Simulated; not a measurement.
**MgBiS3 (built on the sites of a database entry of BaBiO3): from the cell to its phonons**

How does MgBiS3 (built on the sites of a database entry of BaBiO3) vibrate, and is this structure a minimum?

Method: DFT RPBE, scalar-relativistic, plane waves, PAW.

The structure was built from a prototype and need not be the compound's stable phase.

**1. Starting point**

The structure is cubic, space group Pm-3m (No. 221). Conventional cell: a = 3.992 Å, b = 3.992 Å, c = 3.992 Å, α = 90.00°, β = 90.00°, γ = 90.00°. Mg has 12 S at 2.82 Å nearest. Nearest to Bi lie 6 S at 2.00 Å. Nearest to S lie 2 Bi at 2.00 Å and 4 Mg at 2.82 Å. Farther neighbours and most contacts between anions are not listed.

**2. Rough relaxation**

A rough relaxation comes first, because large forces or stress need no tight tolerances yet.

File input.yaml:

```yaml
crystal:
  lattice:
    - [3.99187, 0.0, 0.0]
    - [0.0, 3.99187, 0.0]
    - [0.0, 0.0, 3.99187]
  atoms:
    - { symbol: Mg, position: [0.5, 0.5, 0.5] }
    - { symbol: Bi, position: [0.0, 0.0, 0.0] }
    - { symbol: S, position: [0.0, 0.5, 0.0] }
    - { symbol: S, position: [0.5, 0.0, 0.0] }
    - { symbol: S, position: [0.0, 0.0, 0.5] }
kpoints:
  mp_grid: { grid: [6, 6, 6] }
hamiltonian:
  xc: rpbe
scf:
  occupations: { method: gaussian, width: 0.1 }
output:
  forces: true
  stress: true
  eigenvalues: true
relax:
  adjacent_minimum: "off"
  f_tol: 0.05
  max_steps: 80
  cell: { stress_tol: 0.5 }
```

Run with:

```
dft run input.yaml --threads 8 --pin off --max-ram 14336MiB --backend cpu --events-out ev --progress --plain --runs-dir out
```

Numbers of over 12 decimals in the logs are rounded to 6 here.

The log of the run:

```text
The last accepted step is kept in <dir> (removed where the run ends without a failure and the disk answers)
Engine: dft, x86_64-unknown-linux-gnu
Pseudopotentials: kind: paw
Pseudopotential: Mg, paw, valence charge 10, recommended cutoff 420 eV (normal), Mg.paw
Pseudopotential: Bi, paw, valence charge 15, recommended cutoff 420 eV (normal), Bi.paw
[...]
F+E_penalty+E_count = -17054.28512944 eV   max|allowed force component| = 2.488e-29 eV/Å   (the final SCF, on the basis selected at the relaxed cell)
  cell:  # Å, volume = 142.1361 Å³
    - [5.218769, 0, 0]
    - [0, 5.218769, 0]
    - [0, 0, 5.218769]
  atoms:
    - { symbol: Mg, position: [0.500000, 0.500000, 0.500000] }
    - { symbol: Bi, position: [0, 0, 0] }
    - { symbol: S, position: [0, 0.500000, 0] }
    - { symbol: S, position: [0.500000, 0, 0] }
    - { symbol: S, position: [0, 0, 0.500000] }
[key lines of the parts left out:]
SCF converged after 7 iterations
Free energy (F): -17054.285129 eV
Fermi energy:    4.697706 eV
P = ⅓ Tr σ = -0.2063 GPa (-2.063 kbar)
```

The job ended after 5.3 s (8 threads of Intel Xeon Platinum 8488C (Sapphire Rapids), shared host; peak memory 0.64 GiB).

This run has no spin polarisation although its electron count is odd.

The steps of the relaxation:

```csv
step,energy less that of the first step (eV),largest force component (eV/Å),pressure (GPa),volume (Å³)
1,0.0000,0.0000,204.42,63.61
2,-9.7967,0.0000,124.77,73.37
3,-16.2487,0.0000,73.29,84.09
4,-20.2929,0.0000,40.34,95.80
5,-22.6019,0.0000,18.16,108.89
6,-23.4690,0.0000,2.36,123.12
7,-23.4865,0.0000,0.07,125.57
8*,-24.1659,0.0000,6.85,125.57
9,-24.3937,0.0000,2.96,133.21
10,-24.4627,0.0000,-0.19,142.14
11*,-24.4646,0.0000,-0.21,142.14
```

Relaxation steps marked * repeat the geometry before them on a plane-wave basis chosen anew for their cell, so energy and pressure can jump there.

Forces are held to the 48 operations that the run works with; a distortion that breaks them can't arise in this run.

```csv
cell as run,before,after,change
a (Å),3.992,5.219,+30.7 %
b (Å),3.992,5.219,+30.7 %
c (Å),3.992,5.219,+30.7 %
volume (Å³/atom),12.72,28.43,+123.4 %
```

This step gave:

```
pressure          : -0.2063 GPa
volume per atom   : 28.43 Å³
gap on the k-mesh : 0 eV
```

In this step the volume went from 12.72 to 28.43 Å³/atom.

**3. Bringing the structure to rest**

The cell and atoms are relaxed, since residual forces and stress would shift the frequencies.

File input.yaml:

```yaml
crystal:
  lattice:
    - [5.2187693765, 0.0, 0.0]
    - [0.0, 5.2187693765, 0.0]
    - [0.0, 0.0, 5.2187693765]
  atoms:
    - { symbol: Mg, position: [0.5, 0.5, 0.5] }
    - { symbol: Bi, position: [0.0, 0.0, 0.0] }
    - { symbol: S, position: [0.0, 0.5, 0.0] }
    - { symbol: S, position: [0.5, 0.0, 0.0] }
    - { symbol: S, position: [0.0, 0.0, 0.5] }
kpoints:
  mp_grid: { grid: [8, 8, 8] }
hamiltonian:
  xc: rpbe
scf:
  occupations: { method: gaussian, width: 0.1 }
output:
  forces: true
  stress: true
  eigenvalues: true
  write_density: true
  write_potential: true
  elf: true
  volumetric_format: npy
relax:
  adjacent_minimum: "off"
  f_tol: 0.005
  max_steps: 80
  cell: { stress_tol: 0.05 }
```

The log of the run:

```text
[...]
Crystal: 5 atoms, lattice volume = 142.136 Å³
Basis set: ecut = 420 eV, 2801 PW (Γ), exchange–correlation on 72×72×72 points (8 copies of the dense FFT grid, shifted against one another)
Bands: 27, of which v1, the nominal top of the filled ones, is band 22 counted from 1 (21 counted from 0)
Symmetry: 48 space group operations
[...]
k-points: 35 of 512
[...]
SCF iter   1: F=—  HF=-17054.269887 eV  |F-HF|=—  |Δ(HF+E_count)|=         —  Δρ=3.54e-3  dr2=6.63e-2  ethr=1.77e-3  ⟨swp⟩=6.8  Hψ=4596  notcnv=0
[...]
SCF iter   8: F=-17054.253120 eV  HF=-17054.253120 eV  |F-HF|=1.35e-8  |Δ(HF+E_count)|=   1.75e-7  Δρ=2.47e-6  dr2=1.82e-8  ethr=2.33e-10  ⟨swp⟩=14.1  Hψ=7109  notcnv=0
SCF 1 converged in 8 iterations: F = -17054.253120 eV  dr2 = 1.82e-8
[...]
relax step   1: F+E_penalty+E_count = -17054.25311967 eV  Δ(F+E_penalty+E_count) = +0.000e0 eV  max|allowed force component| = 1.077e-29 eV/Å  Δτ_max = 0.0000 Å  P = +0.147 GPa  Ω = 142.136 Å³  (8 SCF iters, dr2 threshold 1.00e-7 eV, accepted)
Crystal: 5 atoms, lattice volume = 142.631 Å³
[...]
SCF iter   6: F=-17054.253305 eV  HF=-17054.253305 eV  |F-HF|=3.64e-10  |Δ(HF+E_count)|=   5.28e-9  Δρ=4.77e-7  dr2=2.93e-10  ethr=4.95e-11  ⟨swp⟩=6.6  Hψ=5904  notcnv=0
SCF 2 converged in 6 iterations: F = -17054.253305 eV  dr2 = 2.93e-10
relax step   2: F+E_penalty+E_count = -17054.25330480 eV  Δ(F+E_penalty+E_count) = -1.851e-4 eV  max|allowed force component| = 8.615e-30 eV/Å  Δτ_max = 0.0000 Å  P = +0.005 GPa  Ω = 142.631 Å³  energy of the carried Pulay correction = -4.868e-5 eV  (6 SCF iters, dr2 threshold 5.37e-8 eV, accepted)
[...]
SCF iter   1: F=—  HF=-17054.252990 eV  |F-HF|=—  |Δ(HF+E_count)|=         —  Δρ=3.54e-6  dr2=4.18e-9  ethr=8.34e-8  ⟨swp⟩=3.7  Hψ=7499  notcnv=0
eigensolver tolerance schedule: the retry pair's looser diagonalisation over-reported the residual by 8568.97 of it (diagonalisation noise at 0.30 of the residual, at the tolerance the schedule requests for it); recorded, not acted on — ethr = c·dr2/N_el stays at c = 1.0e-1
SCF iter   2: F=—  HF=-17054.253356 eV  |F-HF|=—  |Δ(HF+E_count)|=   3.66e-4  Δρ=1.64e-6  dr2=7.81e-10  ethr=9.73e-12  ⟨swp⟩=4.1  Hψ=2732  notcnv=0
[...]
SCF iter   8: F=-17054.253356 eV  HF=-17054.253356 eV  |F-HF|=7.28e-12  |Δ(HF+E_count)|=  7.28e-12  Δρ=3.02e-9  dr2=6.18e-15  ethr=1.00e-12  ⟨swp⟩=3.3  Hψ=3445  notcnv=0
SCF 3 converged in 8 iterations: F = -17054.253356 eV  dr2 = 6.18e-15
relax step   3: F+E_penalty+E_count = -17054.25335622 eV  Δ(F+E_penalty+E_count) = -5.142e-5 eV  max|allowed force component| = 5.059e-30 eV/Å  Δτ_max = 0.0000 Å  P = +0.005 GPa  Ω = 142.631 Å³  stress off target by 5.08e-3 GPa  SCF on the basis re-selected at this cell (its energy is not comparable with the rows above)  (8 SCF iters)
[...]
SCF converged after 8 iterations
Free energy (F): -17054.253356 eV
[...]
Internal energy: -17054.232152 eV  (E = F + TS)
E sigma→0 (E₀):  -17054.242754 eV
Entropy (-TS):   -0.021204 eV (-4.241 meV/atom)
Fermi energy:    4.627813 eV
[...]
--- Stress (GPa, compression-positive) ---
        0.005079      -0.000000      -0.000000
       -0.000000       0.005079       0.000000
       -0.000000       0.000000       0.005079
  P = ⅓ Tr σ = 0.0051 GPa (0.051 kbar)
--- Band table (eV; the first three rows and the last of 35) ---
  k-point 0: bands = [... 18 lower, 3.7140, 3.8442, 3.8442, 3.8442, 4.2970, 10.3472, 10.3472, 10.4745, ... 1 higher]
  k-point 1: bands = [... 18 lower, 3.6717, 3.7940, 3.8177, 3.8177, 4.7562, 9.7187, 10.0603, 10.0603, ... 1 higher]
  k-point 2: bands = [... 18 lower, 3.5115, 3.6788, 3.8149, 3.8149, 5.4313, 8.8595, 9.7642, 9.7642, ... 1 higher]
  k-point 34: bands = [... 18 lower, 4.3734, 4.7884, 4.7884, 4.7884, 6.3765, 6.3765, 6.3765, 6.9016, ... 1 higher]
--- Relaxed structure (2 steps of the walk, 2 accepted, 1 SCFs on fresh bases) ---
[...]
cell:  # Å, volume = 142.6312 Å³
    - [5.224822, 0, 0]
    - [0, 5.224822, 0.0]
    - [0, 0.0, 5.224822]
  atoms:
    - { symbol: Mg, position: [0.5, 0.5, 0.5] }
    - { symbol: Bi, position: [0, 0, 0] }
    - { symbol: S, position: [0, 0.5, 0] }
    - { symbol: S, position: [0.5, 0, 0] }
    - { symbol: S, position: [0, 0, 0.5] }
```

Run time: 3 s. Hardware: 8 threads; peak memory 0.69 GiB; 20 s of CPU time.

Step by step:

```csv
step,energy less that of the first step (eV),largest force component (eV/Å),pressure (GPa),volume (Å³)
1,0.0000,0.0000,0.15,142.14
2,-0.0002,0.0000,0.01,142.63
3*,-0.0002,0.0000,0.01,142.63
```

Relaxation steps marked * repeat the geometry before them on a plane-wave basis chosen anew for their cell, so energy and pressure can jump there.

The run keeps the 48 symmetry operations that it works with, so distortions that break them were not tested.

```csv
"conventional cell, symmetrised",before,after,change
a (Å),5.219,5.225,+0.1 %
b (Å),5.219,5.225,+0.1 %
c (Å),5.219,5.225,+0.1 %
volume (Å³/atom),28.43,28.53,+0.3 %
```

Final coordinates:

```xyz
5
Lattice="5.2248 0.0000 0.0000 0.0000 5.2248 0.0000 0.0000 0.0000 5.2248" Properties=species:S:1:pos:R:3 pbc="T T T"
Mg    2.6124    2.6124    2.6124
Bi    0.0000    0.0000    0.0000
S     0.0000    2.6124    0.0000
S     2.6124    0.0000    0.0000
S     0.0000    0.0000    2.6124
```

This step gave:

* pressure: 0.005079 GPa
* volume per atom: 28.53 Å³

Electrostatic potential energy in the ac plane at fractional y = 0.000, with atoms of Bi and S within 0.2 Å of it. With pseudopotentials it is smooth inside the atoms' cores, unlike the true potential.

Ten even steps from '_' (-74 eV) to '@' (10 eV), each cell a mean:
```
____**%%%%**++++++##%%##--__
::==##@@@@%%****##%%@@%%**--
##%%@@@@@@@@@@@@@@@@@@@@%%##
%%@@@@@@@@@@@@@@@@@@@@@@@@%%
##%%@@@@@@@@@@@@@@@@@@@@%%##
++++%%@@@@@@@@@@@@@@@@@@##++
**++##@@@@@@@@@@@@@@@@@@**++
++++%%@@@@@@@@@@@@@@@@@@**++
++##@@@@@@@@@@@@@@@@@@@@%%**
%%@@@@@@@@@@@@@@@@@@@@@@@@%%
%%%%@@@@@@@@@@@@@@@@@@@@@@%%
++**%%@@@@@@%%##%%@@@@@@##**
__::**%%@@##++++++%%@@%%==__
____++%%%%++++**++##%%##::__
```
Columns run along a (5.2 Å; values clipped at the 3rd and 97th percentile), rows up along c (5.2 Å). Atoms in or near the plane, at fractional coordinates: Bi at (0.00, 0.00), S at (0.50, 0.00), S at (0.00, 0.50).

ELF in the ac plane at fractional y = 0.000, with atoms of Bi and S within 0.2 Å of it. It is the smooth field of the valence electrons, not physical close to the nuclei.

Ten even steps from '0' (0.02) to '9' (0.87), each cell a mean:
```
12437843785341
34336999984344
43213799851133
54310367510145
88730012101588
58972000015897
07984000027993
27984000016994
89851000003798
76410144200367
43211588731133
44324899973234
13436977884342
21447820585431
```
Columns run along a (5.2 Å), rows up along c (5.2 Å). Atoms in or near the plane, at fractional coordinates: Bi at (0.00, 0.00), S at (0.50, 0.00), S at (0.00, 0.50).

Valence density in the ac plane at fractional y = 0.000, with atoms of Bi and S within 0.2 Å of it. It is the smooth field of the valence electrons, not physical close to the nuclei.

Ten steps, logarithmic in the rise over the least value, from '0' (0.0 e/Å³) to '9' (7.6 e/Å³), each cell a mean:
```
98644555553479
86433455543357
54222334321234
43211122111133
54310000001245
55421000001355
35531000002455
45431000002355
55421000001345
44211111101234
43211233211234
65322445432246
98534555543468
99644543554589
```
Columns run along a (5.2 Å), rows up along c (5.2 Å). Atoms in or near the plane, at fractional coordinates: Bi at (0.00, 0.00), S at (0.50, 0.00), S at (0.00, 0.50).

In this step the volume went from 28.43 to 28.53 Å³/atom.

**4. Relaxing to small forces for the phonons**

Phonons need a cell at rest on their own settings, so the relaxation is repeated with tight tolerances on forces and stress on the k mesh and occupations of the first response run.

File input.yaml:

```yaml
crystal:
  lattice:
    - [5.2248221407, 0.0, 0.0]
    - [0.0, 5.2248221407, 0.0]
    - [0.0, 0.0, 5.2248221407]
  atoms:
    - { symbol: Mg, position: [0.5, 0.5, 0.5] }
    - { symbol: Bi, position: [0.0, 0.0, 0.0] }
    - { symbol: S, position: [0.0, 0.5, 0.0] }
    - { symbol: S, position: [0.5, 0.0, 0.0] }
    - { symbol: S, position: [0.0, 0.0, 0.5] }
kpoints:
  mp_grid: { grid: [8, 8, 8] }
hamiltonian:
  xc: rpbe
scf:
  occupations: { method: methfessel_paxton, width: 0.2 }
output:
  forces: true
  stress: true
  eigenvalues: true
relax:
  adjacent_minimum: "off"
  f_tol: 0.001
  max_steps: 60
  cell: { stress_tol: 0.01 }
```

The log of the run:

```text
[...]
Crystal: 5 atoms, lattice volume = 142.631 Å³
Basis set: ecut = 420 eV, 2801 PW (Γ), exchange–correlation on 72×72×72 points (8 copies of the dense FFT grid, shifted against one another)
Bands: 27, of which v1, the nominal top of the filled ones, is band 22 counted from 1 (21 counted from 0)
Symmetry: 48 space group operations
[...]
k-points: 35 of 512
[...]
--- Relaxed structure (2 steps of the walk, 2 accepted, 1 SCFs on fresh bases) ---
[...]
cell:  # Å, volume = 142.5847 Å³
    - [5.224254, 0, 0]
    - [0, 5.224254, 0.0]
    - [0, 0.0, 5.224254]
  atoms:
    - { symbol: Mg, position: [0.500000, 0.500000, 0.500000] }
    - { symbol: Bi, position: [0, 0, 0] }
    - { symbol: S, position: [0, 0.500000, 0] }
    - { symbol: S, position: [0.500000, 0, 0] }
    - { symbol: S, position: [0, 0, 0.500000] }
[key lines of the parts left out:]
SCF converged after 7 iterations
Free energy (F): -17054.246703 eV
Fermi energy:    4.631095 eV
P = ⅓ Tr σ = -0.0006 GPa (-0.006 kbar)
```

Wall time 3.1 s (8 threads); peak memory 0.68 GiB.

Little changed from the start: no atom moved by 0.005 Å and no cell edge by 0.1 %.

This step gave:

| Item | Value |
| --- | --- |
| pressure | -6.17e-4 GPa |
| volume per atom | 28.52 Å³ |

The forces vanish by symmetry and the pressure is -0.001 GPa, within the tolerances set. The cell now holds 28.52 Å³/atom.

**5. Zone-centre response**

The zone centre comes first: it holds the modes that light can see, as far as symmetry allows. No field response is asked, since the mesh shows no gap.

input.yaml, the sections that differ from step 4:

```yaml
crystal:
  lattice:
    - [5.2242540258, 0.0, 0.0]
    - [0.0, 5.2242540258, 0.0]
    - [0.0, 0.0, 5.2242540258]
  atoms:
    - { symbol: Mg, position: [0.5, 0.5, 0.5] }
    - { symbol: Bi, position: [0.0, 0.0, 0.0] }
    - { symbol: S, position: [0.0, 0.5, 0.0] }
    - { symbol: S, position: [0.5, 0.0, 0.0] }
    - { symbol: S, position: [0.0, 0.0, 0.5] }
output:
  eigenvalues: true
phonons:
  method: dfpt
# kpoints, hamiltonian, scf: as in step 4
# relax: removed
```

The log of the run:

```text
zone centre: on kpoints.mp_grid the ground state, and the responses unless they are solved on pairs of k-points, stand on 125 of the mesh's 512 k-points, reduced under 8 symmetry operations, with k and −k counted as one. Each operation leaves every solved displacement unchanged or reverses it
[...]
Crystal: 5 atoms, lattice volume = 142.585 Å³
Basis set: ecut = 420 eV, 2801 PW (Γ), exchange–correlation on 72×72×72 points (8 copies of the dense FFT grid, shifted against one another)
Bands: 27, of which v1, the nominal top of the filled ones, is band 22 counted from 1 (21 counted from 0)
Symmetry: 48 space group operations
k-points: 125 of 512 (irreducible under 8 space group operations)
[...]
SCF iter   1: F=—  HF=-17054.264098 eV  |F-HF|=—  |Δ(HF+E_count)|=         —  Δρ=3.57e-3  dr2=6.81e-2  ethr=1.77e-3  ⟨swp⟩=6.5  Hψ=15925  notcnv=0
[...]
SCF iter  11: F=-17054.246703 eV  HF=-17054.246703 eV  |F-HF|=2.18e-11  |Δ(HF+E_count)|=  3.64e-10  S|Δr|=    0.00e0  Δρ=5.99e-8  dr2=8.31e-12  ethr=1.00e-12  ⟨swp⟩=9.9  Hψ=20325  notcnv=0
SCF 1 converged in 11 iterations: F = -17054.246703 eV  dr2 = 8.31e-12
[...]
DFPT response loops at Γ: preconditioner auto → Kerker (q_TF=auto, 2.234 Å⁻¹) (partly filled bands, converged f_vac=0.003); β = 1.00, the filter's whole step (`scf.mixing.beta` (0.50) is not read by the response loops under this deck's `scf.mixing.preconditioner`; to damp them name `kerker` or `kerker_dos`, under which they read `scf.mixing.beta`, and type it under 1.00, their step now; both keys bind the ground state too); Broyden in place of MSR1
SCF converged after 11 iterations
[...]
Free energy (F): -17054.246703 eV
[...]
Internal energy: -17054.237570 eV  (E = F + TS)
E sigma→0 (E₀):  -17054.244420 eV
Entropy (-TS):   -0.009133 eV (-1.827 meV/atom)
Fermi energy:    4.631095 eV
[...]
--- Band table (eV; the first three rows and the last of 125) ---
  k-point 0: bands = [... 18 lower, 3.7167, 3.8471, 3.8471, 3.8471, 4.3013, 10.3506, 10.3506, 10.4770, ... 1 higher]
  k-point 1: bands = [... 18 lower, 3.6744, 3.7968, 3.8206, 3.8206, 4.7603, 9.7230, 10.0644, 10.0644, ... 1 higher]
  k-point 2: bands = [... 18 lower, 3.5141, 3.6815, 3.8177, 3.8177, 5.4357, 8.8637, 9.7686, 9.7686, ... 1 higher]
  k-point 124: bands = [... 18 lower, 4.3775, 4.7918, 4.7918, 4.7918, 6.3789, 6.3789, 6.3789, 6.9061, ... 1 higher]
--- Phonons (Γ-DFPT): 4 representative perturbations + reference, on 125 of 512 k-points (Σ response iterations 12) ---
  k mesh reduced under 8 symmetry operations, with k and −k counted as one. Each operation leaves every solved displacement unchanged or reverses it
  ASR residual: 2.479e-5 → 0.000e0 eV/Å²; symmetrization residual: 4.348e-6 eV/Å²
  ASR residual per site (eV/Å²): 3.71e-6 1.38e-5 2.48e-5 2.48e-5 2.48e-5
  Γ frequencies (cm⁻¹): -192.88 -192.88 -192.88 -178.11 -178.11 -178.11 0.00 0.00 0.00 26.49 26.49 26.49 265.80 265.80 265.80
  non-analytic LO–TO correction: not included (Born effective charges unavailable; polar crystals: no LO–TO splitting at Γ)
```

Elapsed: 20 s, on 8 threads; peak memory 1.9 GiB.

Numbers from this step:

```yaml
sum_rule_residual_before_enforcement: 2.48e-5 eV/Å²
point_group: m-3m
highest_optical_mode_at_the_zone_centre_no_lo_to_term: 265.8 cm⁻¹
lowest_optical_zone_centre_mode: -192.9 cm⁻¹
```

Patterns of degenerate modes are one choice out of their space. Modes at Γ, with each element's share of the kinetic energy (negative means imaginary):

```csv
mode,frequency (cm⁻¹),symmetry,Mg %,Bi %,S %
1,-192.9,T1u,70,0,30
2,-192.9,T1u,70,0,30
3,-192.9,T1u,70,0,30
4,-178.1,T2u,0,0,100
5,-178.1,T2u,0,0,100
6,-178.1,T2u,0,0,100
7,0.0,acoustic,7,63,29
8,0.0,acoustic,7,63,29
9,0.0,acoustic,7,63,29
10,26.5,T1u,23,29,48
11,26.5,T1u,23,29,48
12,26.5,T1u,23,29,48
13,265.8,T1u,0,7,93
14,265.8,T1u,0,7,93
15,265.8,T1u,0,7,93
```

Displacements in mode 2 (-192.9 cm⁻¹), the largest set to 1:
```
Mg1  0.00 -0.16  1.00
Bi2  0.00  0.00  0.02
S3   0.00  0.01 -0.40
S4   0.00  0.06 -0.40
S5   0.00  0.06 -0.06
```

Displacements in mode 15 (265.8 cm⁻¹), the largest set to 1:
```
Mg1 -0.05  0.00  0.00
Bi2 -0.11  0.00  0.00
S3  -0.13  0.00  0.00
S4   1.00  0.00  0.00
S5  -0.13  0.00  0.00
```

Before it was imposed, the acoustic sum rule was missed by 2.5e-5 eV/Å². Small misses are needed for a sound result but don't prove that mesh and cutoff are converged. The lowest optical mode is imaginary, 192.9i cm⁻¹, so the energy falls along it.

[end of part 1 of 2]

[Logs are printed without paths, hosts, clocks, repeated set-up lines and the standing remarks that a program may print on its own settings, such as how far it seeks lower states.]

[Hosts, paths, dates, database ids (printed as entryN), source tags and the programs' standing remarks are cut or masked in the printed files.]
